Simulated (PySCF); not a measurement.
Gas-phase reaction: 2 InH2Cl → InCl2 + InH + 3 H

Method: PySCF energies plus ideal-gas RRHO corrections (1 bar). † marks an energy on the PBE0/def2-TZVP geometry and frequencies; other levels use their own. Open shells (unrestricted): InCl2 (multiplicity 2), H (multiplicity 2); the rest are closed-shell singlets. In: scalar-relativistic def2 core potential, no spin-orbit coupling. InH2Cl, InCl2, InH: computed as isolated molecules; such fragments, hydroxides, amides, oligomers or adducts are transient or little studied in the gas.

PBE0/def2-TZVP gives ΔH°(298 K) = 710 kJ.

**Question.** What do BLYP/def2-TZVP†, M06-2X/def2-TZVP†, PBE0/def2-QZVP† give?

**Answer.** BLYP/def2-TZVP†: 682 kJ; M06-2X/def2-TZVP†: 713 kJ; PBE0/def2-QZVP†: 713 kJ. For scale, ΔH°(298 K) is 710 kJ at this level, 749 kJ at ωB97M-V/def2-TZVP†, and runs from 555 to 809 kJ over the 18 levels computed († marks an energy on the PBE0/def2-TZVP geometry).
